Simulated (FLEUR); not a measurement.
**FLEUR run on CdPbF₆ (P1, 8 atoms in the cell): self-consistent single point**

Method: LDA (Perdew-Zunger), all-electron FLAPW (FLEUR), scalar-relativistic valence.

Input as run:

Input of the input generator:

```
CdPbF6 crystal
&input film=f /
2.6439497885 1.5264851221 5.1119370000
-2.6439497885 1.5264851221 5.1119370000
-0.0000000000 -3.0529702442 5.1119370000
1.8897261246
1.0 1.0 1.0

8
48 0.5087470000 0.5011650000 0.4961090000
82 0.0011030000 -0.0019990000 0.0021600000
9 0.2372990000 0.6088730000 0.9130720000
9 0.7548590000 0.3924040000 0.0875810000
9 0.9145980000 0.2416290000 0.6050750000
9 0.0798250000 0.7580370000 0.4034390000
9 0.6030770000 0.9166710000 0.2347220000
9 0.4004930000 0.0832200000 0.7578410000

&comp jspins=1 /
&exco xctyp='pz' /
&kpt div1=3 div2=3 div3=3 /
&end /
```

```xml
<?xml version="1.0" encoding="UTF-8" standalone="no"?>
<fleurInput fleurInputVersion="0.39">
   <comment>
      CdPbF6 crystal                                                                                      
   </comment>
   <calculationSetup>
      <cutoffs Kmax="4.6" Gmax="13.8" GmaxXC="13.8" numbands="0"/>
      <scfLoop itmax="60" minDistance="0.00001" maxIterBroyd="99" imix="Anderson" alpha="0.05" precondParam="0.0" spinf="2.0"/>
      <coreElectrons ctail="T" frcor="F" kcrel="0" coretail_lmax="0"/>
      <xcFunctional name="pz" relativisticCorrections="F"/>
      <magnetism jspins="1"/>
      <soc l_soc="F" theta="0.0" phi="0.0" spav="F"/>
      <expertModes spex="0" secvar="F"/>
      <geometryOptimization l_f="T" forcealpha="1.0" forcemix="BFGS" epsdisp="0.00001" epsforce="0.00001"/>
      <ldaU l_linMix="F" mixParam="0.05" spinf="1.0"/>
   </calculationSetup>
   <cell>
      <bzIntegration valenceElectrons="74.0" mode="hist" fermiSmearingEnergy="0.00036749">
         <kPointListSelection listName="default-1"/>
         <!-- k-points included here -->
         <xi:include xmlns:xi="http://www.w3.org/2001/XInclude" href="kpts.xml"> </xi:include>
      </bzIntegration>
      <!-- symmetry operations included here -->
      <xi:include xmlns:xi="http://www.w3.org/2001/XInclude" href="sym.xml"> </xi:include>
      <bulkLattice scale="1.0">
         <bravaisMatrix>
            <row-1>    4.9963409874590941     2.8846388140455907     9.6601608962093497</row-1>
            <row-2>   -4.9963409874590941     2.8846388140455907     9.6601608962093497</row-2>
            <row-3>    0.0000000000000000    -5.7692776280911815     9.6601608962093497</row-3>
         </bravaisMatrix>
      </bulkLattice>
   </cell>
   <atomSpecies>
      <species name="Cadmium (Cd)" element="Cd" atomicNumber="48">
         <mtSphere radius="2.56" gridPoints="883" logIncrement="0.015"/>
         <atomicCutoffs lmax="10" lnonsphr="8"/>
         <electronConfig flipSpins="F">
            <coreConfig>(1s1/2) (2s1/2) (2p1/2) (2p3/2) (3s1/2) (3p1/2) (3p3/2) (4s1/2) (3d3/2) (3d5/2)</coreConfig>
            <valenceConfig>(4p1/2) (4p3/2) (5s1/2) (4d3/2) (4d5/2)</valenceConfig>
         </electronConfig>
         <energyParameters s="5" p="5" d="4" f="4"/>
         <lo type="SCLO" l="1" n="4" eDeriv="0"/>
         <lo type="HELO" l="2" n="5" eDeriv="0"/>
      </species>
      <species name="Lead (Pb)" element="Pb" atomicNumber="82">
         <mtSphere radius="2.33" gridPoints="803" logIncrement="0.017"/>
         <atomicCutoffs lmax="10" lnonsphr="8"/>
         <electronConfig flipSpins="F">
            <coreConfig>(1s1/2) (2s1/2) (2p1/2) (2p3/2) (3s1/2) (3p1/2) (3p3/2) (4s1/2) (3d3/2) (3d5/2) (4p1/2) (4p3/2) (5s1/2) (4d3/2) (4d5/2) (4f5/2) (4f7/2) (5p1/2) (5p3/2)</coreConfig>
            <valenceConfig>(6s1/2) (5d3/2) (5d5/2) (6p1/2) (6p3/2)</valenceConfig>
            <stateOccupation state="(6p1/2)" spinUp="0.3333333333333" spinDown="0.3333333333333"/>
            <stateOccupation state="(6p3/2)" spinUp="0.6666666666667" spinDown="0.6666666666667"/>
         </electronConfig>
         <energyParameters s="6" p="6" d="6" f="5"/>
         <lo type="SCLO" l="2" n="5" eDeriv="0"/>
      </species>
      <species name="Fluorine (F)" element="F" atomicNumber="9">
         <mtSphere radius="1.31" gridPoints="453" logIncrement="0.023"/>
         <atomicCutoffs lmax="6" lnonsphr="4"/>
         <electronConfig flipSpins="F">
            <coreConfig>(1s1/2)</coreConfig>
            <valenceConfig>(2s1/2) (2p1/2) (2p3/2)</valenceConfig>
            <stateOccupation state="(2p1/2)" spinUp="0.8333333333333" spinDown="0.8333333333333"/>
            <stateOccupation state="(2p3/2)" spinUp="1.6666666666667" spinDown="1.6666666666667"/>
         </electronConfig>
         <energyParameters s="2" p="2" d="3" f="4"/>
      </species>
   </atomSpecies>
   <atomGroups>
      <atomGroup species="Cadmium (Cd)">
         <relPos label="                   1">-.4912530000 -.4988350000 .4961090000</relPos>
         <force calculate="T" relaxXYZ="TTT"/>
      </atomGroup>
      <atomGroup species="Lead (Pb)">
         <relPos label="                   2">.0011030000 -.0019990000 .0021600000</relPos>
         <force calculate="T" relaxXYZ="TTT"/>
      </atomGroup>
      <atomGroup species="Fluorine (F)">
         <relPos label="                   3">.2372990000 -.3911270000 -.0869280000</relPos>
         <force calculate="T" relaxXYZ="TTT"/>
      </atomGroup>
      <atomGroup species="Fluorine (F)">
         <relPos label="                   4">-.2451410000 .3924040000 .0875810000</relPos>
         <force calculate="T" relaxXYZ="TTT"/>
      </atomGroup>
      <atomGroup species="Fluorine (F)">
         <relPos label="                   5">-.0854020000 .2416290000 -.3949250000</relPos>
         <force calculate="T" relaxXYZ="TTT"/>
      </atomGroup>
      <atomGroup species="Fluorine (F)">
         <relPos label="                   6">.0798250000 -.2419630000 .4034390000</relPos>
         <force calculate="T" relaxXYZ="TTT"/>
      </atomGroup>
      <atomGroup species="Fluorine (F)">
         <relPos label="                   7">-.3969230000 -.0833290000 .2347220000</relPos>
         <force calculate="T" relaxXYZ="TTT"/>
      </atomGroup>
      <atomGroup species="Fluorine (F)">
         <relPos label="                   8">.4004930000 .0832200000 -.2421590000</relPos>
         <force calculate="T" relaxXYZ="TTT"/>
      </atomGroup>
   </atomGroups>
   <output dos="F" band="F" slice="F">
      <checks vchk="F" cdinf="F"/>
      <bandDOS minEnergy="-.5*Htr" maxEnergy="0.5*Htr" sigma="0.015" storeEVData="T"/>
      <vacuumDOS vacdos="F" integ="F" star="F" nstars="0" locx1="0.0" locy1="0.0" locx2="0.0" locy2="0.0" nstm="0" tworkf="0.0"/>
      <unfoldingBand unfoldBand="F" supercellX="1" supercellY="1" supercellZ="1"/>
      <plotting iplot="0" polar="F">
         <plot TwoD="T" vec1="  1.0  0.0  0.0" vec2="  0.0  1.0  0.0" vec3="  0.0  0.0  1.0" zero="  0.0  0.0  0.0" file="plot"/>
      </plotting>
      <chargeDensitySlicing numkpt="0" minEigenval="0.0" maxEigenval="0.0" nnne="0" pallst="F"/>
      <specialOutput eonly="F"/>
      <magneticCircularDichroism mcd="F" energyLo="-10.0" energyUp="0.0"/>
   </output>
  <!-- We include the file relax.xml here to enable relaxations (see documentation) -->
  <xi:include xmlns:xi="http://www.w3.org/2001/XInclude" href="relax.xml"> <xi:fallback/> </xi:include>
</fleurInput>
```

Output, abridged:

```
      Welcome to FLEUR        (www.flapw.de)
      MaX-Release 8.1          (www.max-centre.eu)

 ========== k-point set info ==========
 Selected k-point list: default-1
 k-point list type: mesh
 3 x 3 x 3
 Number of k points: 14

 ------------Calculation Setup---------------------------
           1           2           7          14
 Number of basis functions:         1481
 Iteration:     1   Distance:      14.56353095 me/bohr^3
 Iteration:     2   Distance:      12.83837204 me/bohr^3
 Iteration:     3   Distance:       7.43403824 me/bohr^3
 Iteration:     4   Distance:       4.50316558 me/bohr^3
 Iteration:     5   Distance:       1.58926622 me/bohr^3
 Iteration:     6   Distance:       0.53060728 me/bohr^3
   [... 9 lines left out ...]
 Iteration:    16   Distance:       0.00037501 me/bohr^3
 Iteration:    17   Distance:       0.00010102 me/bohr^3
 Iteration:    18   Distance:       0.00004683 me/bohr^3
 Iteration:    19   Distance:       0.00003807 me/bohr^3
 Iteration:    20   Distance:       0.00000697 me/bohr^3
 Reset of history
 Run finished successfully
 Stop message:
   Structural relaxation: new displacements generated

[file out, last iteration]
             iter=     21
          p o t e n t i a l   g e n e r a t o r
[...]
          integral of pseudo charge density inside the slab=        0.000000   0.000000
     coulomb potential in the interstitial region:
          density-coulomb potential integrals
          total density-coulomb potenti   -46627.2410832790
          density-effective potential integrals for spin  1
          total density-effective poten   -4.7406530194E+04
          charge density-energy density integrals
          total charge density-energy d   -5.8752404301E+02
 Updated energy parameters for spin:           1
  Atom    1 5s branch from -3.60 to  1.06 htr. ; e_l =  0.0016
  Atom    1 5p branch from -2.17 to  1.70 htr. ; e_l =  0.1679
  Atom    1 4d branch from-14.18 to -0.07 htr. ; e_l = -0.1529
  Atom    1 4f branch from -9.99 to  1.99 htr. ; e_l =  0.4871
  Atom    1 4p branch from-21.78 to -2.17 htr. ; e_l(l -2.1849
  Atom    1-5d branch from  2.15 to  2.15 htr. ; e_l(l  2.1545
  Atom    2 6s branch from -5.02 to  0.95 htr. ; e_l = -0.3029
  Atom    2 6p branch from -2.86 to  2.02 htr. ; e_l = -0.0770
  Atom    2 6d branch from -0.36 to  3.73 htr. ; e_l =  0.1085
  Atom    2 5f branch from -4.60 to  2.08 htr. ; e_l =  0.2383
  Atom    2 5d branch from-14.44 to -0.36 htr. ; e_l(l -0.5176
  Atom    3 2s branch from-23.84 to  0.51 htr. ; e_l = -0.8164
  Atom    3 2p branch from -9.99 to  1.00 htr. ; e_l = -0.2483
  Atom    3 3d branch from -9.99 to  6.74 htr. ; e_l =  0.0506
  Atom    3 4f branch from -9.99 to 11.93 htr. ; e_l =  0.2105
  Atom    4 2s branch from-23.84 to  0.51 htr. ; e_l = -0.8161
  Atom    4 2p branch from -9.99 to  1.00 htr. ; e_l = -0.2479
  Atom    4 3d branch from -9.99 to  6.74 htr. ; e_l =  0.0510
  Atom    4 4f branch from -9.99 to 11.93 htr. ; e_l =  0.2108
  Atom    5 2s branch from-23.84 to  0.52 htr. ; e_l = -0.8137
  Atom    5 2p branch from -9.99 to  1.00 htr. ; e_l = -0.2456
  Atom    5 3d branch from -9.99 to  6.74 htr. ; e_l =  0.0532
   [... lines left out ...]
          first approx. to ef    (T=0)  :  -0.010898 htr   (energy of the highest occ. eigenvalue)
FERHIS:  Fermi-Energy by histogram:
          bandgap                     :   0.084656 htr
          charge neutrality (T=0)     :   0.000000    (zero if the highest occ. eigenvalue is "entirely" occupied)
 Direct bandgap for spin            1 :    8.4656431401172294E-002  Htr
   [... lines left out ...]
 ---->    total energy=                   -27104.4948206320 htr
 ---->    (input%tkb*entropy) TS=              0.0000000000 htr
 ---->    free energy=                    -27104.4948206320 htr
      extrapolation for T->0
 ---->    total electron energy=          -27104.4948206320 htr
 ***** TOTAL FORCES ON ATOMS *****
 TOTAL FORCE FOR ATOM TYPE=  1  X=  0.038   Y= -5.718   Z= -4.772
                       FX_TOT=-0.002726 FY_TOT=-0.004053 FZ_TOT=-0.005384
 TOTAL FORCE FOR ATOM TYPE=  2  X=  0.015   Y= -0.015   Z=  0.012
                       FX_TOT= 0.000526 FY_TOT= 0.001549 FZ_TOT= 0.003949
 TOTAL FORCE FOR ATOM TYPE=  3  X=  3.140   Y=  0.058   Z= -2.326
                       FX_TOT= 0.001150 FY_TOT= 0.003456 FZ_TOT=-0.002120
 TOTAL FORCE FOR ATOM TYPE=  4  X= -3.185   Y= -0.080   Z=  2.269
                       FX_TOT= 0.000566 FY_TOT=-0.003048 FZ_TOT= 0.001504
 TOTAL FORCE FOR ATOM TYPE=  5  X= -1.634   Y=  2.729   Z= -2.306
                       FX_TOT=-0.000742 FY_TOT=-0.003750 FZ_TOT= 0.001375
 TOTAL FORCE FOR ATOM TYPE=  6  X=  1.608   Y= -2.795   Z=  2.331
                       FX_TOT= 0.003288 FY_TOT= 0.006264 FZ_TOT=-0.000199
 TOTAL FORCE FOR ATOM TYPE=  7  X= -1.567   Y= -2.740   Z= -2.372
                       FX_TOT= 0.004286 FY_TOT= 0.000761 FZ_TOT= 0.001352
 TOTAL FORCE FOR ATOM TYPE=  8  X=  1.585   Y=  2.792   Z=  2.333
                       FX_TOT=-0.006640 FY_TOT=-0.001520 FZ_TOT=-0.000864
```

The run converged in 20 iterations. FLEUR gives forces in its relaxation mode, with a further iteration, so its stop message speaks of a relaxation.

The starting cell comes from a database of computed structures (which also holds hypothetical and non-ambient phases and stackings), without a prior relaxation at this level. Its atoms were displaced at random from the sites of space group no. 148. Spin-orbit coupling is off. Values depend on the basis (sphere radii, cutoffs, local orbitals), which need not be converged.

Cost on one core of a shared machine: roughly 10 min.
